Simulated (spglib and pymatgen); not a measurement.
```
TbB2Os
1.0
    5.90238     0.00000     0.00000
    0.00000     5.31623     0.00000
    0.00000     0.00000     6.38455
Tb B Os
4 8 4
Direct
  0.00942   0.25000   0.66405
  0.99058   0.75000   0.33595
  0.49058   0.75000   0.16405
  0.50942   0.25000   0.83595
  0.36376   0.08272   0.45982
  0.63624   0.91728   0.54018
  0.13624   0.91728   0.95982
  0.86376   0.08272   0.04018
  0.86376   0.41728   0.04018
  0.13624   0.58272   0.95982
  0.63624   0.58272   0.54018
  0.36376   0.41728   0.45982
  0.17653   0.25000   0.18062
  0.82347   0.75000   0.81938
  0.32347   0.75000   0.68062
  0.67653   0.25000   0.31938
```

Question: Compute the reciprocal basis b1, b2, b3 (a_i·b_j = 2π δ_ij).

Answer: rows in 1/Å:
```
1.0645  0.0000  0.0000
0.0000  1.1819  0.0000
0.0000  0.0000  0.9841
```

Zone volume 1.238 Å⁻³.

Question: Reduce the Γ-centred 6×6×6 Monkhorst–Pack mesh by symmetry and time reversal: how many points are left?

Answer: 64 of 216.

The structure is the DFT-relaxed one (GGA, GGA+U or r2SCAN) of Materials Project entry mp-1189495. Analysis: spglib and pymatgen, 0.01 Å.
